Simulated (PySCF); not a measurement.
Gas-phase reaction: GeF₂ + HF ⇌ GeF₃ + H

Computed with PySCF (xtb for GFN2) and rigid-rotor harmonic-oscillator thermochemistry at 1 bar. † marks an energy on the PBE0/def2-TZVP geometry and frequencies; other levels use their own. MP2 and CCSD(T) freeze the core. Open shells (unrestricted): GeF₃ (multiplicity 2), H (multiplicity 2); the rest are closed-shell singlets. GFN2 has no spin-polarisation term. B3LYP is the form with VWN-RPA correlation. Ge: all electrons, no relativistic terms. GeF₃: computed as isolated molecules; such fragments, hydroxides, amides, oligomers or adducts are transient or little studied in the gas. MP2 isn't extrapolated to the basis-set limit; its ΔH°(298 K) is 216.4 kJ in def2-SVP and 239.6 kJ in def2-TZVPP. CCSD(T) isn't extrapolated to the basis-set limit; its ΔH°(298 K) is 242.8 kJ in def2-SVP and 257.6 kJ in def2-TZVPP. The harmonic model lacks anharmonicity and excited electronic states, which grow with temperature; levels with a mode under 35 cm⁻¹ are left out.

```
level                ΔE electronic, kJ  ΔH°(298 K), kJ  ΔS°(298 K), J/K  ΔG°(1000 K), kJ
-------------------  -----------------  --------------  ---------------  ---------------
B3LYP/def2-TZVP†                   288             271              -30              295
CCSD(T)/def2-TZVPP†                275             258              -30              281
GFN2-xTB                           371             353              -10              355
MP2/def2-TZVPP†                    257             240              -30              263
PBE/def2-TZVP†                     268             251              -30              275
PBE0/def2-TZVP                     262             245              -30              268
r2SCAN/def2-TZVP†                  247             230              -30              254
ωB97X-V/def2-TZVP†                 267             250              -30              274
```
ΔH° is lowest at r2SCAN/def2-TZVP† and highest at GFN2-xTB. No reference value is set beside these.
